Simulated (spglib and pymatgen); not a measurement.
# Mn$_{2}$FeWO$_{6}$: one structure

```cif
data_Fe3Mn6O18W3
_chemical_formula_sum 'Mn6 Fe3 W3 O18'
_space_group_name_H-M_alt 'R3 :H'
_space_group_IT_number 146
_space_group_name_Hall 'R 3'
_cell_length_a 5.35230
_cell_length_b 5.35230
_cell_length_c 14.24267
_cell_angle_alpha 90.000
_cell_angle_beta 90.000
_cell_angle_gamma 120.000
loop_
_atom_site_label
_atom_site_type_symbol
_atom_site_symmetry_multiplicity
_atom_site_Wyckoff_symbol
_atom_site_fract_x
_atom_site_fract_y
_atom_site_fract_z
_atom_site_occupancy
Mn1 Mn 3 a 0.00000 0.00000 0.21811 1
Mn2 Mn 3 a 0.00000 0.00000 0.72000 1
Fe1 Fe 3 a 0.00000 0.00000 0.50011 1
W1 W 3 a 0.00000 0.00000 0.00637 1
O1 O 9 b 0.27368 0.30473 0.09578 1
O2 O 9 b 0.38317 0.00431 0.26807 1
```

Task: List the strongest reflections for neutron radiation (λ = 1.5401 Å).

Result: Simulated powder pattern, neutron, λ = 1.5401 Å (kinematic, ideal powder, no thermal factors, coherent scattering alone; the 30 strongest lines at most, above 1 %, up to 2θ = 90°):

| 2θ (°) | d (Å) | I/Imax (%) | hkl |
|---|---|---|---|
| 22.87 | 3.885 | 100 | (0 1 -1 2) |
| 31.65 | 2.824 | 3.3 | (1 0 -1 4) |
| 33.45 | 2.676 | 5.8 | (1 1 -2 0) |
| 37.86 | 2.374 | 14 | (0006) |
| 38.58 | 2.331 | 83 | (2 -1 -1 3)+(1 1 -2 3) |
| 39.34 | 2.288 | 2.7 | (0 2 -2 1) |
| 40.90 | 2.204 | 6.1 | (2 0 -2 2) |
| 46.71 | 1.942 | 20 | (0 2 -2 4) |
| 51.40 | 1.776 | 62 | (1 1 -2 6)+(2 -1 -1 6) |
| 52.57 | 1.739 | 14 | (3 -1 -2 1)+(2 1 -3 1) |
| 53.83 | 1.701 | 30 | (1 2 -3 2)+(3 -2 -1 2) |
| 55.21 | 1.662 | 4.0 | (0 1 -1 8) |
| 58.66 | 1.572 | 7.6 | (2 1 -3 4)+(3 -1 -2 4) |
| 59.79 | 1.545 | 27 | (3 0 -3 0) |
| 62.13 | 1.492 | 9.2 | (3 -2 -1 5)+(1 2 -3 5) |
| 66.11 | 1.412 | 19 | (2 0 -2 8) |
| 68.85 | 1.362 | 32 | (2 -1 -1 9)+(1 1 -2 9) |
| 68.89 | 1.361 | 5.0 | (1 0 -1 10) |
| 70.90 | 1.328 | 6.9 | (2 1 -3 7)+(3 -1 -2 7) |
| 72.98 | 1.295 | 15 | (3 0 -3 6)+(0 3 -3 6) |
| 73.44 | 1.288 | 17 | (2 2 -4 3)+(4 -2 -2 3) |
| 73.94 | 1.280 | 11 | (1 3 -4 1)+(4 -3 -1 1) |
| 74.99 | 1.265 | 41 | (3 1 -4 2)+(4 -1 -3 2) |
| 76.15 | 1.249 | 11 | (3 -2 -1 8)+(1 2 -3 8) |
| 78.78 | 1.213 | 3.7 | (0 2 -2 10) |
| 80.90 | 1.187 | 15 | (0 0 0 12) |
| 82.17 | 1.172 | 12 | (3 1 -4 5)+(4 -1 -3 5) |
| 82.69 | 1.166 | 23 | (4 -2 -2 6)+(2 2 -4 6) |
| 84.64 | 1.144 | 18 | (0 4 -4 2) |
| 88.34 | 1.105 | 5.1 | (3 -1 -2 10)+(2 1 -3 10) |

Coordinates from mp-1078277 of the Materials Project (computed, not measured). (spglib and pymatgen; tolerance 0.01 Å.)
